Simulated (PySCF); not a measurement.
Gas-phase reaction: vinylsilane ⇌ SiH3 + C2H3 (vinyl)

Computed with PySCF and rigid-rotor harmonic-oscillator thermochemistry at 1 bar. † marks an energy on the PBE0/def2-TZVP geometry and frequencies; other levels use their own. 6-31G* has spherical d functions here. Open shells (unrestricted): SiH3 (multiplicity 2), C2H3 (vinyl) (multiplicity 2); the rest are closed-shell singlets. B3LYP is the form with VWN-RPA correlation. The harmonic model lacks anharmonicity and excited electronic states, which grow with temperature; levels with a mode under 35 cm⁻¹ are left out. Internal rotation in vinylsilane is treated as a harmonic vibration of one conformer, which makes the entropy rough.

```csv
level,"ΔE electronic, kJ","ΔH°(298 K), kJ","ΔS°(298 K), J/K","ΔG°(1000 K), kJ"
B3LYP/6-31G*,397,379,165,214
B3LYP/def2-TZVP†,391,373,164,209
BLYP/def2-TZVP†,380,362,164,198
PBE0/def2-QZVP†,399,381,164,217
PBE0/def2-SVP†,401,383,164,219
```
ΔH° is lowest at BLYP/def2-TZVP† and highest at PBE0/def2-SVP†. No reference value is set beside these.
